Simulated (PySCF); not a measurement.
Gas-phase reaction: BF₃.NH₃ + 2 HBNH ⇌ 3 BF + NH + 2 NH₃

Computed with PySCF and rigid-rotor harmonic-oscillator thermochemistry at 1 bar. † marks an energy on the PBE0/def2-TZVP geometry and frequencies; other levels use their own. CCSD(T) freezes the core. Open shells (unrestricted): NH (multiplicity 3); the rest are closed-shell singlets. Adducts (BF₃.NH₃) have no counterpoise correction, and HF, PBE, BLYP, B3LYP and PBE0 lack dispersion. BF₃.NH₃, HBNH: computed as isolated molecules; such fragments, hydroxides, amides, oligomers or adducts are transient or little studied in the gas. CCSD(T) isn't extrapolated to the basis-set limit.

| level | ΔH°(298 K), kJ |
|---|---|
| CCSD(T)/def2-SVP† | 1125 |
| CCSD(T)/def2-TZVPP† | 1076 |
| M06-2X/def2-TZVP† | (withheld) |
| PBE0/def2-QZVP† | (withheld) |
| PBE0/def2-TZVP | (withheld) |
| r2SCAN/def2-TZVP† | 1171 |
| LDA/def2-TZVP† | 1360 |
| ωB97X-V/def2-TZVP† | (withheld) |

Question: What belongs in the gaps?

Answer: 
- M06-2X/def2-TZVP†, ΔH°(298 K), kJ: 1157
- PBE0/def2-QZVP†, ΔH°(298 K), kJ: 1140
- PBE0/def2-TZVP, ΔH°(298 K), kJ: 1151
- ωB97X-V/def2-TZVP†, ΔH°(298 K), kJ: 1130
